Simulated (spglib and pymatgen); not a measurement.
Space group P2₁2₁2₁ (No. 19); a = 4.9704 Å, b = 5.5478 Å, c = 9.1645 Å, α = β = γ = 90.00°

```tsv
atom	site	symmetry	x	y	z
W	4a	1	0.3487	0.3887	0.1430
O	4a	1	0.4886	0.1273	0.2480
F	4a	1	0.1636	0.1451	0.0012
F	4a	1	0.2121	0.6081	0.0042
F	4a	1	0.0196	0.3937	0.2421
```

**Question.** Generate every atomic position in the conventional cell.

**Answer.** 20 atoms, in fractional coordinates:

```json
[
 {"atom": "W", "x": "0.1513", "y": "0.6113", "z": "0.6430"},
 {"atom": "W", "x": "0.3487", "y": "0.3887", "z": "0.1430"},
 {"atom": "W", "x": "0.6513", "y": "0.8887", "z": "0.3570"},
 {"atom": "W", "x": "0.8487", "y": "0.1113", "z": "0.8570"},
 {"atom": "O", "x": "0.0114", "y": "0.8727", "z": "0.7480"},
 {"atom": "O", "x": "0.4886", "y": "0.1273", "z": "0.2480"},
 {"atom": "O", "x": "0.5114", "y": "0.6273", "z": "0.2520"},
 {"atom": "O", "x": "0.9886", "y": "0.3727", "z": "0.7520"},
 {"atom": "F", "x": "0.1636", "y": "0.1451", "z": "0.0012"},
 {"atom": "F", "x": "0.3364", "y": "0.8549", "z": "0.5012"},
 {"atom": "F", "x": "0.6636", "y": "0.3549", "z": "0.9988"},
 {"atom": "F", "x": "0.8364", "y": "0.6451", "z": "0.4988"},
 {"atom": "F", "x": "0.2121", "y": "0.6081", "z": "0.0042"},
 {"atom": "F", "x": "0.2879", "y": "0.3919", "z": "0.5042"},
 {"atom": "F", "x": "0.7121", "y": "0.8919", "z": "0.9958"},
 {"atom": "F", "x": "0.7879", "y": "0.1081", "z": "0.4958"},
 {"atom": "F", "x": "0.0196", "y": "0.3937", "z": "0.2421"},
 {"atom": "F", "x": "0.4804", "y": "0.6063", "z": "0.7421"},
 {"atom": "F", "x": "0.5196", "y": "0.1063", "z": "0.7579"},
 {"atom": "F", "x": "0.9804", "y": "0.8937", "z": "0.2579"}
]
```

The structure is the DFT-relaxed one (GGA, GGA+U or r2SCAN) of Materials Project entry mp-753398. Analysis: spglib and pymatgen, 0.01 Å.
